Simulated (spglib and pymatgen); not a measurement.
Film: CsZn4P3, P4/mmm (No. 123), a = b = 4.0544 Å, c = 10.4324 Å, α = β = γ = 90.00°.

Substrate: ZnO, P6₃mc (No. 186), a = b = 3.2373 Å, c = 5.2221 Å, α = β = 90.00°, γ = 120.00°; face (110).

How well do low-index faces of CsZn4P3 match ZnO (110)? Give a small common cell within about 3 % in length and 1 % in angle.

Several could match; the one computed here: lattice matching after Zur and McGill, cells up to 250 Å², about 3 % in length and 1 % in angle, strain as put on the film; geometry alone, chemistry at the interface ignored.

```tsv
film face	film meshes	substrate meshes	area (Å²)	side 1 (Å)	side 2 (Å)	angle (°)	strain 1 (%)	strain 2 (%)
(001)	none	–	–	–	–	–	–	–
(100)	none	–	–	–	–	–	–	–
(110)	1	2	58.6	5.61	10.44	90.0	-2.2	+0.1
(101)	5	8	234.3	11.21	20.89	90.0	+0.2	+3.0
```

ZnO: Coordinates from mp-2133 of the Materials Project (computed, not measured).

Coordinates from mp-1101093 of the Materials Project (computed, not measured). (spglib and pymatgen; tolerance 0.01 Å.)
